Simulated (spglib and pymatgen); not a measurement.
Total pair distribution g(r) of the ideal crystal, all pairs weighted alike, broadened by a Gaussian of σ = 0.08 Å:

```
r (Å) | g(r)
      2.1 |  0.00
      2.2 |  0.01
      2.3 | #### 0.32
      2.4 | ###################### 1.97
      2.5 | ############################# 2.57
      2.6 | ######## 0.71
      2.7 |  0.04
      2.8 |  0.00
      2.9 |  0.00
      3.0 |  0.00
      3.1 |  0.01
      3.2 | # 0.13
      3.3 | ####### 0.59
      3.4 | ############# 1.13
      3.5 | ######################### 2.18
      3.6 | ########################## 2.34
      3.7 | ############# 1.14
      3.8 | ####### 0.59
      3.9 | ############### 1.36
      4.0 | ########################## 2.27
      4.1 | ############################## 2.66
      4.2 | ############### 1.35
      4.3 | ###### 0.54
      4.4 | ################## 1.56
      4.5 | ########################### 2.42
      4.6 | ################## 1.63
      4.7 | ############ 1.09
      4.8 | ######### 0.76
      4.9 | ######## 0.75
      5.0 | ####### 0.65
      5.1 | ########## 0.89
      5.2 | ########### 0.99
      5.3 | #### 0.36
      5.4 | ## 0.17
      5.5 | ### 0.23
      5.6 | ### 0.29
      5.7 | #### 0.32
      5.8 | ##### 0.47
      5.9 | ###### 0.52
      6.0 | ###### 0.54
```

To which candidate does the pair distribution belong?
(A) TlGeBr3, Pnma (No. 62), a = 9.5026 Å, b = 4.1812 Å, c = 15.5490 Å, α = β = γ = 90.00°
(B) TlHg5Br11, C2/m (No. 12), a = 12.9342 Å, b = 15.7493 Å, c = 6.9601 Å, α = γ = 90.00°, β = 118.60°
(C) Ba(TlHg)2, P4₂/mnm (No. 136), a = b = 11.0927 Å, c = 5.2095 Å, α = β = γ = 90.00°
(D) TlCdBr3, Pnma (No. 62), a = 9.4841 Å, b = 4.1663 Å, c = 15.4977 Å, α = β = γ = 90.00°

B, TlHg5Br11, C2/m (No. 12), a = 12.9342 Å, b = 15.7493 Å, c = 6.9601 Å, α = γ = 90.00°, β = 118.60°

Other candidates: TlGeBr3, DFT-relaxed, Materials Project mp-998746; TlCdBr3, DFT-relaxed, Materials Project mp-28219; Ba(TlHg)2, DFT-relaxed, Materials Project mp-3392.

Structure: Materials Project mp-1208065, relaxed with DFT. Worked out with spglib and pymatgen to 0.01 Å.
